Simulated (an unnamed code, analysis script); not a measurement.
# MnAu: anisotropy, cost against accuracy

Which way do the moments of MnAu point, and how firm is the answer?

Program: the unnamed code. Level of theory: PBEsol, PAW set soft_1 (files made for PBE). Results are calculated unless marked as measured.

**1. Starting point**

Symmetry: P4/mmm, No. 123, tetragonal system. Conventional cell: a = 3.189 Å, b = 3.189 Å, c = 3.310 Å, α = 90.00°, β = 90.00°, γ = 90.00°. Mn has 8 Au at 2.80 Å nearest. Au has 8 Mn at 2.80 Å nearest. Farther neighbours are not listed.

The cell comes from the Materials Project, a database of computed structures, and the real compound, where it exists, may take another one.

**2. Starting state**

A collinear run comes first: it shows whether moments survive, and how large they are.

Contents of input.yaml:

```yaml
crystal:
  lattice:
    - [3.188725, 0.0, 0.0]
    - [0.0, 3.188725, 0.0]
    - [0.0, 0.0, 3.309863]
  atoms:
    - { symbol: Mn, position: [0.5, 0.5, 0.5], spin: 3.5 }
    - { symbol: Au, position: [0.0, 0.0, 0.0] }
magnetization:
  spin_polarized: true
kpoints:
  mp_grid: { grid: [7, 7, 7] }
hamiltonian:
  xc: pbesol
  pseudopotentials: { kind: paw, paw: { folder: soft_1 }, xc_functional: pbe }
scf:
  occupations: { method: fermi_dirac, width: 0.1 }
  max_iter: 120
  convergence: { dr2_threshold: 1.0e-08 }
  lower_state_search: "off"
```

Run with:

```sh
> dft run input.yaml --threads 4 --pin off --max-ram 8192MiB --backend cpu --events-out ev --progress --plain --runs-dir out
```

Numbers of over 12 decimals in the logs are rounded to 6 here.

The program printed:

```text
Engine: dft, aarch64-unknown-linux-gnu
Pseudopotentials: kind: paw
Pseudopotential: Mn, paw, valence charge 15, recommended cutoff 420 eV (normal), soft_1/Mn.paw
Pseudopotential: Au, paw, valence charge 19, recommended cutoff 420 eV (normal), soft_1/Au.paw
Functional definition: PBEsol
  exchange = pbesol_x
  correlation = pbesol_c
Crystal: 2 atoms, lattice volume = 33.655 Å³
Basis set: ecut = 420 eV, 675 PW (Γ)
Bands: 23, of which v1, the nominal top of the filled ones, is band 17 counted from 1 (16 counted from 0)
Symmetry: 16 space group operations
Space group: P4/mmm (ITA 123), of the structure as read, at distance tolerance 3.2e-5 Å
Magnetic group: BNS 123.339 (UNI 999), of the structure as read, at distance tolerance 3.2e-5 Å
k-points: 40 of 343
Non-local potential: Mn, projectors of the file, l = 0: 3, l = 1: 2, l = 2: 3, l = 3: 1
Non-local potential: Au, projectors of the file, l = 0: 3, l = 1: 2, l = 2: 2, l = 3: 1
PAW form: soft (Blöchl's): semilocal exchange-correlation on the pseudo side does not see the compensation charge
PAW frozen core: Mn, regenerated for the run's functional, and the local potential with it (the file was generated under x = pbe(κ = 0.804, μ = 0.219515), c = pbe(β = 0.066725))
PAW frozen core: Au, regenerated for the run's functional, and the local potential with it (the file was generated under x = pbe(κ = 0.804, μ = 0.219515), c = pbe(β = 0.066725))
PAW one-centre angular grid: Mn, 590 points (default); XC on 64 Gauss nodes
PAW one-centre angular grid: Au, 590 points (default); XC on 64 Gauss nodes
Initial density: superposition of atomic densities (chi_scale 0.1, normalization cell, long waves kept (reshape's long-wave potential 0.00 eV rms))
Starting moments: Σ|m| = 3.5 μB on 1 of 2 sites
Initial wavefunctions: pseudopotential atomic-orbital guess
Functional: x = pbesol(κ = 0.804, μ = 0.123457), c = pbesol(β = 0.046)
SCF iter   1: F=—  HF=-16898.092431 eV  |F-HF|=—  |Δ(HF+E_count)|=         —  Δρ=5.52e-1 (↑2.55e-1 ↓5.52e-1)  dr2=2.85e2  dr2_m=1.05e1  M=0.412 μB ∫|m|=0.436 μB  β_m=0.30  ethr=3.10e-3  ⟨swp⟩=4.5  Hψ=6677  notcnv=0
preconditioner: auto → none  [metal: Δε(μ)=0.017 eV  Ē_g=8.755 eV  σ=0.100 eV  W_gap=0.04  n_scr=6 (ndim 8)  ℏωp=27.2 eV  f_vac=0.000  D(μ)=2.95/eV (n_scr^D=32)  sad-step TF]
SCF iter   2: F=—  HF=-16881.562552 eV  |F-HF|=—  |Δ(HF+E_count)|=    1.65e1  Δρ=1.88e-1 (↑1.88e-1 ↓1.21e-1)  dr2=2.33e1  dr2_m=3.70e-1  M=3.159 μB ∫|m|=3.227 μB  β_m=0.30  ethr=3.10e-3  ⟨swp⟩=4.0  Hψ=5359  notcnv=0  defer=3
SCF iter   3: F=—  HF=-16877.397163 eV  |F-HF|=—  |Δ(HF+E_count)|=    4.17e0  Δρ=7.62e-2 (↑3.13e-2 ↓7.62e-2)  dr2=2.13e0  dr2_m=4.12e-1  M=3.867 μB ∫|m|=3.942 μB  β_m=0.30  ethr=3.10e-3  ⟨swp⟩=3.0  Hψ=4656  notcnv=0  defer=2
SCF iter   4: F=—  HF=-16877.160324 eV  |F-HF|=—  |Δ(HF+E_count)|=   2.37e-1  Δρ=4.97e-2 (↑2.72e-2 ↓4.97e-2)  dr2=3.64e-1  dr2_m=3.93e-1  M=3.958 μB ∫|m|=4.042 μB  β_m=0.30  ethr=3.10e-3  ⟨swp⟩=2.2  Hψ=3382  notcnv=0  defer=3
SCF iter   5: F=—  HF=-16877.239976 eV  |F-HF|=—  |Δ(HF+E_count)|=   7.97e-2  Δρ=3.38e-2 (↑2.76e-2 ↓3.38e-2)  dr2=1.89e-2  dr2_m=2.90e-1  M=4.019 μB ∫|m|=4.106 μB  β_m=0.30  ethr=1.07e-3  ⟨swp⟩=2.4  Hψ=3116  notcnv=0  defer=3
SCF iter   6: F=—  HF=-16877.301156 eV  |F-HF|=—  |Δ(HF+E_count)|=   6.12e-2  Δρ=2.80e-2 (↑2.24e-2 ↓2.80e-2)  dr2=1.96e-2  dr2_m=1.94e-1  M=4.076 μB ∫|m|=4.166 μB  β_m=0.30  ethr=5.55e-5  ⟨swp⟩=2.0  Hψ=2985  notcnv=0  defer=3
Mixer restart at iter 6: flushing history
spin-set hold released at iteration 6 (the charge has settled, or the pull on large starting moments outlasts its swing): the magnetisation degrees of freedom join the quasi-Newton model from the next iteration; the mixer history was flushed
SCF iter   7: F=—  HF=-16877.329057 eV  |F-HF|=—  |Δ(HF+E_count)|=   2.79e-2  Δρ=2.12e-2 (↑2.12e-2 ↓1.89e-2)  dr2=2.73e-3  dr2_m=1.23e-1  M=4.102 μB ∫|m|=4.196 μB  β_m=0.65  ethr=5.55e-5  ⟨swp⟩=2.4  Hψ=2733  notcnv=0  defer=3
SCF iter   8: F=—  HF=-16877.516172 eV  |F-HF|=—  |Δ(HF+E_count)|=   1.87e-1  Δρ=2.61e-2 (↑2.16e-2 ↓2.61e-2)  dr2=8.52e-1  dr2_m=3.42e-3  M=4.196 μB ∫|m|=4.297 μB  β_m=0.20  ethr=8.04e-6  ⟨swp⟩=3.4  Hψ=4946  notcnv=0  defer=3  recentre
SCF iter   9: F=—  HF=-16877.357397 eV  |F-HF|=—  |Δ(HF+E_count)|=   1.59e-1  Δρ=1.26e-2 (↑1.12e-2 ↓1.26e-2)  dr2=1.64e-3  dr2_m=4.37e-2  M=4.165 μB ∫|m|=4.263 μB  β_m=0.49  ethr=8.04e-6  ⟨swp⟩=2.6  Hψ=4358  notcnv=0  defer=3
SCF iter  10: F=—  HF=-16877.370623 eV  |F-HF|=—  |Δ(HF+E_count)|=   1.32e-2  Δρ=2.21e-3 (↑8.38e-4 ↓2.21e-3)  dr2=1.21e-3  dr2_m=6.28e-4  M=4.231 μB ∫|m|=4.338 μB  β_m=0.59  ethr=4.82e-6  ⟨swp⟩=2.0  Hψ=3470  notcnv=0  defer=3
SCF iter  11: F=—  HF=-16877.370944 eV  |F-HF|=—  |Δ(HF+E_count)|=   3.21e-4  Δρ=3.95e-4 (↑3.95e-4 ↓1.35e-4)  dr2=3.57e-5  dr2_m=1.88e-5  M=4.225 μB ∫|m|=4.331 μB  β_m=0.80  ethr=3.56e-6  ⟨swp⟩=1.5  Hψ=2154  notcnv=0  defer=3
SCF iter  12: F=—  HF=-16877.370960 eV  |F-HF|=—  |Δ(HF+E_count)|=   1.64e-5  Δρ=1.33e-4 (↑3.44e-5 ↓1.33e-4)  dr2=4.61e-6  dr2_m=1.82e-6  M=4.227 μB ∫|m|=4.333 μB  β_m=0.76  ethr=1.05e-7  ⟨swp⟩=2.1  Hψ=2210  notcnv=0  defer=3
SCF iter  13: F=—  HF=-16877.370964 eV  |F-HF|=—  |Δ(HF+E_count)|=   3.97e-6  Δρ=1.26e-5 (↑1.26e-5 ↓7.34e-6)  dr2=9.89e-8  dr2_m=5.96e-9  M=4.227 μB ∫|m|=4.333 μB  β_m=0.65  ethr=1.36e-8  ⟨swp⟩=1.6  Hψ=2177  notcnv=0  defer=3
SCF iter  14: F=—  HF=-16877.370964 eV  |F-HF|=—  |Δ(HF+E_count)|=   2.07e-8  Δρ=6.39e-6 (↑2.40e-6 ↓6.39e-6)  dr2=2.00e-8  dr2_m=3.51e-9  M=4.227 μB ∫|m|=4.333 μB  β_m=0.65  ethr=2.91e-10  ⟨swp⟩=2.5  Hψ=3150  notcnv=0  defer=3
SCF iter  15: F=-16877.370964 eV  HF=-16877.370964 eV  |F-HF|=3.42e-10  |Δ(HF+E_count)|=  1.42e-10  Δρ=1.84e-6 (↑1.84e-6 ↓1.24e-6)  dr2=9.42e-10  dr2_m=5.18e-10  M=4.227 μB ∫|m|=4.333 μB  ethr=2.94e-11  ⟨swp⟩=2.0  Hψ=3524  notcnv=0
SCF 1 converged in 15 iterations: F = -16877.370964 eV  dr2 = 9.42e-10
  greatest PAW one-centre occupation: 1.001 electrons in one spin orbital (limit 2), on the Au atom at site 1 (counted from 0), in its partial waves of l = 0
SCF converged after 15 iterations
Magnetization: 4.2268 μB (19.1134 up, 14.8866 down)
Absolute magnetization: 4.3338 μB (∫|ρ↑−ρ↓|, with the PAW one-centre terms)
Spin contamination: 0.1079 ħ² per cell (⟨S²⟩ above its minimum at these occupations)
Per-site moments (μB) at R_I (Å): [(3.994134, 1.153731), (0.111263, 1.153731)]
Free energy (F): -16877.370964 eV
Harris-Foulkes:  -16877.370964 eV  (|F-HF|=3.42e-10)
Internal energy: -16877.335289 eV  (E = F + TS)
E sigma→0 (E₀):  -16877.353127 eV
Entropy (-TS):   -0.035675 eV (-17.838 meV/atom)
Fermi energy:    16.757173 eV
--- Per-component energies (eV) ---
  E_band       = -502.044452
  E_kinetic    = 889.282314
  E_local      = -3980.098062  (includes V_loc(G=0)·N_el)
  E_nonlocal   = 564.730527
  E_hartree    = 1585.409937
  E_xc         = -320.309514
  E_vxc        = -397.290247  (∫ρ·V_xc dr)
  E_paw        = -10889.885701  (= ΣΔE_a)
  E_vpaw       = -749.491271  (= ΣTr[D̂ρ^β])
  E_aug_tail   = 0.001720  (compensation charges beyond the density's cutoff)
  E_ewald      = -4726.945689
  E_core_change = 0.479178  (= ΣΔE_core)
  E_smearing   = -0.035675  (= −TS)
  E_closure    = -0.000000  (closes the sum)
  Σ components = -16877.370964   (vs F -16877.370964, Δ=0.00e0)
```

Elapsed: 3.8 s, on 4 threads of Arm Neoverse V2, shared host; peak memory 0.16 GiB; 5.3 s of CPU time.

Spin moment in the atom's sphere by atom:

```tsv
atom	spin moment in the atom's sphere (μB)
Mn1	3.99
Au2	0.11
```

Tables count atoms from 1; parts of the log count from 0.

The run ends ferromagnetic, with a net moment of 4.23 μB a cell. With one Mn atom carrying the moment, parallel order of its images is forced by the cell, not found.

**3. The same state on a denser mesh**

Levels at the Fermi energy are partly filled, so moments and energy differences can hang on the k-mesh, and the state is solved again on a denser one.

input.yaml, the sections that differ from step 2:

```yaml
crystal:
  lattice:
    - [3.188725, 0.0, 0.0]
    - [0.0, 3.188725, 0.0]
    - [0.0, 0.0, 3.309863]
  atoms:
    - { symbol: Mn, position: [0.5, 0.5, 0.5], spin: 3.99 }
    - { symbol: Au, position: [0.0, 0.0, 0.0] }
kpoints:
  mp_grid: { grid: [12, 12, 12] }
basis:
  ecutwfc: 420.0
checkpoint:
  read: start
  write: ck
  compress: false
  write_wavefunctions: false
  write_every: 100000
# magnetization, hamiltonian, scf: as in step 2
```

The program printed:

```text
[...]
SCF converged after 7 iterations
Magnetization: 4.1517 μB (19.0759 up, 14.9241 down)
Absolute magnetization: 4.2784 μB (∫|ρ↑−ρ↓|, with the PAW one-centre terms)
[...]
Per-site moments (μB) at R_I (Å): [(3.951602, 1.153731), (0.094380, 1.153731)]
Free energy (F): -16877.369733 eV
[...]
Internal energy: -16877.329842 eV  (E = F + TS)
E sigma→0 (E₀):  -16877.349787 eV
Entropy (-TS):   -0.039891 eV (-19.945 meV/atom)
Fermi energy:    16.776015 eV
[...]
```

The job ended after 2.9 s (4 threads; peak memory 0.33 GiB; 11 s of CPU time).

Spin moment in the atom's sphere by atom:

```tsv
atom	spin moment in the atom's sphere (μB)
Mn1	3.95
Au2	0.09
```

The run ends ferromagnetic, with a net moment of 4.15 μB a cell, against 4.23 μB on the first mesh.

**4. Moments along [001], mesh 8×8×8**

Spin–orbit coupling ties the moments to the lattice. One self-consistent run is made for each direction, alike in all else, and the energies are subtracted.

input.yaml, the sections that differ from step 3:

```yaml
crystal:
  lattice:
    - [3.188725, 0.0, 0.0]
    - [0.0, 3.188725, 0.0]
    - [0.0, 0.0, 3.309863]
  atoms:
    - { symbol: Mn, position: [0.5, 0.5, 0.5], spin: 3.95, spin_axis: [0.0, 0.0, 1.0] }
    - { symbol: Au, position: [0.0, 0.0, 0.0] }
kpoints:
  mp_grid: { grid: [8, 8, 8] }
hamiltonian:
  xc: pbesol
  pseudopotentials: { kind: paw_fr, paw: { folder: soft_1 }, xc_functional: pbe }
magnetization:
  noncollinear: true
  spin_orbit: true
output:
  hubbard: { sites: [{ species: Au, l: d }, { species: Mn, l: d }] }
  write_density: true
  write_potential: true
  elf: true
  volumetric_format: npy
# scf, basis: as in step 3
# checkpoint: removed
```

Run with:

```sh
> dft run input.yaml --threads 1 --pin off --max-ram 2048MiB --backend cpu --events-out ev --progress --plain --runs-dir out
```

The program printed:

```text
[...]
Crystal: 2 atoms, lattice volume = 33.655 Å³
Basis set: ecut = 420 eV, 675 PW (Γ)
Bands: 42, of which v1, the nominal top of the filled ones, is band 34 counted from 1 (33 counted from 0)
Symmetry: 8 space group operations + 8 with time reversal
[...]
k-points: 75 of 512 (time reversal used)
Projection manifold: j_resolved (fully-relativistic pseudo-atomic orbitals)
[...]
Starting moments: Σ|m| = 3.95 μB on 1 of 2 sites
[...]
SCF iter   1: F=—  HF=-16935.145563 eV  |F-HF|=—  |Δ(HF+E_count)|=         —  Δρ=7.72e-1  dr2=2.81e2  dr2_m=1.44e1  ethr=3.10e-3  |M|=5.59e-1 ∫|m|=6.20e-1 μB  |m|>n=0.0e0 m-floor=0.0e0 τ_xc=0.0e0 mc-row=0.0e0  β_m=0.30  ⟨swp⟩=8.3  Hψ=15125  notcnv=0
[...]
SCF iter   5: F=—  HF=-16913.975388 eV  |F-HF|=—  |Δ(HF+E_count)|=   1.37e-1  Δρ=1.37e-2  dr2=1.82e-2  dr2_m=1.44e-2  ethr=8.99e-4  |M|=3.93e0 ∫|m|=4.05e0 μB  |m|>n=0.0e0 m-floor=0.0e0 τ_xc=2.1e-3 mc-row=0.0e0  β_m=0.30  ⟨swp⟩=2.4  Hψ=5517  notcnv=0  defer=6
[...]
spin-set hold released at iteration 5 (site moments contracting): the magnetisation degrees of freedom join the quasi-Newton model from the next iteration; the mixer history was flushed
SCF iter   6: F=—  HF=-16914.159830 eV  |F-HF|=—  |Δ(HF+E_count)|=   1.84e-1  Δρ=1.56e-2  dr2=2.86e-3  dr2_m=1.88e-2  ethr=5.34e-5  |M|=3.96e0 ∫|m|=4.09e0 μB  |m|>n=0.0e0 m-floor=0.0e0 τ_xc=2.2e-3 mc-row=0.0e0  β_m=0.65  ⟨swp⟩=2.2  Hψ=6523  notcnv=0  defer=6
[...]
SCF iter  14: F=-16914.362429 eV  HF=-16914.362429 eV  |F-HF|=7.71e-10  |Δ(HF+E_count)|=   4.40e-9  Δρ=3.84e-6  dr2=1.20e-9  dr2_m=1.23e-9  ethr=2.94e-11  |M|=4.10e0 ∫|m|=4.24e0 μB  |m|>n=0.0e0 m-floor=0.0e0 τ_xc=2.3e-3 mc-row=0.0e0  ⟨swp⟩=4.4  Hψ=7803  notcnv=0
SCF 1 converged in 14 iterations: F = -16914.362429 eV  dr2 = 1.20e-9
[...]
SCF converged after 14 iterations
Magnetization: |M| = 4.0986 μB,  M = (-0.0000, +0.0000, +4.0986) μB
Absolute magnetization: 4.2389 μB (∫|m|, with the PAW one-centre terms)
  site 0: m = (+0.0000, +0.0000, +3.9194) μB, |m| = 3.9194 μB  (R = 1.15 Å)
  site 1: m = (+0.0000, +0.0000, +0.0835) μB, |m| = 0.0835 μB  (R = 1.15 Å)
Free energy (F): -16914.362429 eV
[...]
Internal energy: -16914.322173 eV  (E = F + TS)
E sigma→0 (E₀):  -16914.342301 eV
Entropy (-TS):   -0.040256 eV (-20.128 meV/atom)
Fermi energy:    16.778125 eV
[...]
--- Band table (eV; the first three rows and the last of 75) ---
  k-point 0: bands = [... 30 lower, 15.2006, 15.2832, 15.4272, 17.5611, 17.7269, 18.5786, 18.6400, 18.6848, ... 4 higher]
  k-point 1: bands = [... 30 lower, 15.0052, 15.2074, 15.2245, 17.4526, 17.6859, 18.3169, 18.4543, 18.5885, ... 4 higher]
  k-point 2: bands = [... 30 lower, 14.6271, 14.7822, 15.0073, 17.1820, 17.1964, 17.7594, 18.0106, 18.2403, ... 4 higher]
  k-point 74: bands = [... 30 lower, 14.9403, 15.3824, 15.5237, 15.8028, 18.9101, 19.0042, 19.7939, 19.8180, ... 4 higher]
--- Occupation matrices: 2 shells (Löwdin-built; ε = 2.00e-2, provisional) ---
  Mn0 d_3D: site group D4h (4/mmm)
  Mn0 d_3D spinor Tr n = 5.6025  λ = 0.075 0.081 0.200 0.203 0.203 0.955 0.957 0.959 0.984 0.987  [2× z2 0.50 (Eg 1.00) E1/2g(0.50) | 3× xy 0.33 (T2g 1.00) E3/2g(0.67) | 3× xz 0.33 (T2g 1.00) E3/2g(0.67) | 2× z2 0.50 (Eg 1.00) E1/2g(0.50)]
  Au1 d_5D: site group D4h (4/mmm)
  Au1 d_5D spinor Tr n = 9.6629  λ = 0.937 0.941 0.948 0.958 0.962 0.974 0.978 0.983 0.990 0.991  [10× z2 0.20 (T2g 0.60) E3/2g(0.60)]
  Tr n, λ and their labels are of the run-group-symmetrised matrices; stabiliser: 16 of 32 elements of G0×{1,Θ} (closed), max defect 3.7e-15 at τ = 4.2e-3
```

Wall time 52 s (1 thread); peak memory 0.52 GiB.

It ends ferromagnetic, with 3.92 μB on the largest site. The orbital moment of Mn no. 1 has a size of 0.017 μB.

Orbital moment of the d or f shell by atom:

```tsv
atom	x (μB)	y (μB)	z (μB)	size
Mn1	0.0000	0.0000	-0.0166	0.0166
Au2	0.0000	0.0000	0.0305	0.0305
```

**5. Moments along [100], mesh 8×8×8**

input.yaml, the sections that differ from step 4:

```yaml
crystal:
  lattice:
    - [3.188725, 0.0, 0.0]
    - [0.0, 3.188725, 0.0]
    - [0.0, 0.0, 3.309863]
  atoms:
    - { symbol: Mn, position: [0.5, 0.5, 0.5], spin: 3.95, spin_axis: [1.0, 0.0, 0.0] }
    - { symbol: Au, position: [0.0, 0.0, 0.0] }
output:
  hubbard: { sites: [{ species: Au, l: d }, { species: Mn, l: d }] }
# kpoints, hamiltonian, scf, basis, magnetization: as in step 4
```

The program printed:

```text
[...]
Crystal: 2 atoms, lattice volume = 33.655 Å³
Basis set: ecut = 420 eV, 675 PW (Γ)
Bands: 42, of which v1, the nominal top of the filled ones, is band 34 counted from 1 (33 counted from 0)
Symmetry: 4 space group operations + 4 with time reversal
[...]
k-points: 125 of 512 (time reversal used)
Projection manifold: j_resolved (fully-relativistic pseudo-atomic orbitals)
[...]
k-point 2: bands = [... 30 lower, 14.6692, 14.7294, 15.0212, 17.1830, 17.1841, 17.8649, 17.9414, 18.2072, ... 4 higher]
  k-point 124: bands = [... 30 lower, 14.9404, 15.3540, 15.5908, 15.7640, 18.9094, 19.0055, 19.7937, 19.8176, ... 4 higher]
--- Occupation matrices: 2 shells (Löwdin-built; ε = 2.00e-2, provisional) ---
  Mn0 d_3D: site group D4h (4/mmm)
[...]
Au1 d_5D: site group D4h (4/mmm)
[...]
[key lines of the parts left out:]
SCF converged after 15 iterations
Magnetization: |M| = 4.0988 μB,  M = (+4.0988, -0.0000, +0.0000) μB
Free energy (F): -16914.362005 eV
Fermi energy:    16.778574 eV
```

It took 89 s on 1 thread; peak memory 0.61 GiB.

It ends ferromagnetic, with 3.92 μB on the largest site. The orbital moment of Mn no. 1 has a size of 0.016 μB.

**6. Moments along [110], mesh 8×8×8**

Changes to input.yaml since step 5:

```diff
@@ -6,3 +6,3 @@
   atoms:
-    - { symbol: Mn, position: [0.5, 0.5, 0.5], spin: 3.95, spin_axis: [1.0, 0.0, 0.0] }
+    - { symbol: Mn, position: [0.5, 0.5, 0.5], spin: 3.95, spin_axis: [0.707107, 0.707107, 0.0] }
     - { symbol: Au, position: [0.0, 0.0, 0.0] }
```

The program printed:

```text
[...]
Crystal: 2 atoms, lattice volume = 33.655 Å³
Basis set: ecut = 420 eV, 675 PW (Γ)
Bands: 42, of which v1, the nominal top of the filled ones, is band 34 counted from 1 (33 counted from 0)
Symmetry: 4 space group operations + 4 with time reversal
[...]
k-points: 105 of 512 (time reversal used)
Projection manifold: j_resolved (fully-relativistic pseudo-atomic orbitals)
[...]
k-point 2: bands = [... 30 lower, 14.6882, 14.7158, 15.0217, 17.1830, 17.1841, 17.8668, 17.9388, 18.2081, ... 4 higher]
  k-point 104: bands = [... 30 lower, 14.9406, 15.3528, 15.5924, 15.7632, 18.9095, 19.0055, 19.7937, 19.8176, ... 4 higher]
--- Occupation matrices: 2 shells (Löwdin-built; ε = 2.00e-2, provisional) ---
  Mn0 d_3D: site group D4h (4/mmm)
[...]
Au1 d_5D: site group D4h (4/mmm)
[...]
[key lines of the parts left out:]
SCF converged after 14 iterations
Magnetization: |M| = 4.0984 μB,  M = (+2.8980, +2.8980, +0.0000) μB
Free energy (F): -16914.361987 eV
Fermi energy:    16.778861 eV
```

The job ended after 69 s (1 thread; peak memory 0.57 GiB).

It ends ferromagnetic, with 3.92 μB on the largest site. The orbital moment of Mn no. 1 has a size of 0.016 μB.

**7. Moments along [001], mesh 12×12×12**

The anisotropy is a small difference of large sums over k, so the mesh is changed to 12×12×12.

input.yaml, the sections that differ from step 6:

```yaml
crystal:
  lattice:
    - [3.188725, 0.0, 0.0]
    - [0.0, 3.188725, 0.0]
    - [0.0, 0.0, 3.309863]
  atoms:
    - { symbol: Mn, position: [0.5, 0.5, 0.5], spin: 3.95, spin_axis: [0.0, 0.0, 1.0] }
    - { symbol: Au, position: [0.0, 0.0, 0.0] }
kpoints:
  mp_grid: { grid: [12, 12, 12] }
# hamiltonian, scf, basis, magnetization, output: as in step 6
```

The program printed:

```text
[...]
Crystal: 2 atoms, lattice volume = 33.655 Å³
Basis set: ecut = 420 eV, 675 PW (Γ)
Bands: 42, of which v1, the nominal top of the filled ones, is band 34 counted from 1 (33 counted from 0)
Symmetry: 8 space group operations + 8 with time reversal
[...]
k-points: 196 of 1728 (time reversal used)
Projection manifold: j_resolved (fully-relativistic pseudo-atomic orbitals)
[...]
--- Occupation matrices: 2 shells (Löwdin-built; ε = 2.00e-2, provisional) ---
  Mn0 d_3D: site group D4h (4/mmm)
  Mn0 d_3D spinor Tr n = 5.5926  λ = 0.075 0.080 0.197 0.197 0.198 0.956 0.958 0.960 0.985 0.988  [2× x2-y2 0.50 (Eg 1.00) E1/2g(0.50) | 3× xy 0.33 (T2g 1.00) E3/2g(0.67) | 3× xz 0.33 (T2g 1.00) E3/2g(0.67) | 2× z2 0.50 (Eg 1.00) E1/2g(0.50)]
  Au1 d_5D: site group D4h (4/mmm)
[...]
[key lines of the parts left out:]
SCF converged after 14 iterations
Magnetization: |M| = 4.1394 μB,  M = (-0.0000, -0.0000, +4.1394) μB
Free energy (F): -16914.363847 eV
Fermi energy:    16.783886 eV
```

Elapsed: 2.1 min, on 1 thread; peak memory 0.73 GiB.

It ends ferromagnetic, with 3.94 μB on the largest site. The orbital moment of Mn no. 1 has a size of 0.011 μB.

[end of part 1 of 2]

[Logs and program files are shortened in this print: banners, set-up blocks, solver, clock and traceback lines can be left out without a mark of their own.]

[Logs are printed without paths, hosts, clocks, repeated set-up lines and the standing remarks that a program may print on its own settings, such as how far it seeks lower states.]

[Hosts, paths, dates, database ids (printed as entryN), source tags and the programs' standing remarks are cut or masked in the printed files.]
